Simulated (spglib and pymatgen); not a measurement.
Space group Imma (No. 74); a = 5.1449 Å, b = 5.3593 Å, c = 7.3254 Å, α = β = γ = 90.00°

```tsv
atom	site	symmetry	x	y	z
Er	4e	mm2	0.0000	0.2500	0.1257
Fe	4d	.2/m.	0.2500	0.2500	0.7500
Ru	4b	2/m..	0.0000	0.0000	0.5000
```

The cell is strained by -2 % along [010]; perpendicular directions and fractional coordinates are kept.

Task: What space group results, and how do the sites split?

Result: Orthorhombic, point group mmm (order 8, from 8), Pearson symbol oI12. Geometry alone; nothing is said of energy. Sites in one of the equivalent settings:

Space group Imma (No. 74); a = 5.145 Å, b = 5.252 Å, c = 7.325 Å, α = 90.00°, β = 90.00°, γ = 90.00°

```csv
atom,site,symmetry,x,y,z
Er,4e,mm2,0.0000,0.2500,0.1257
Fe,4d,.2/m.,0.2500,0.2500,0.7500
Ru,4b,2/m..,0.0000,0.0000,0.5000
```

The structure is the DFT-relaxed one (GGA, GGA+U or r2SCAN) of Materials Project entry mp-1225543. By spglib and pymatgen, symprec 0.01 Å.
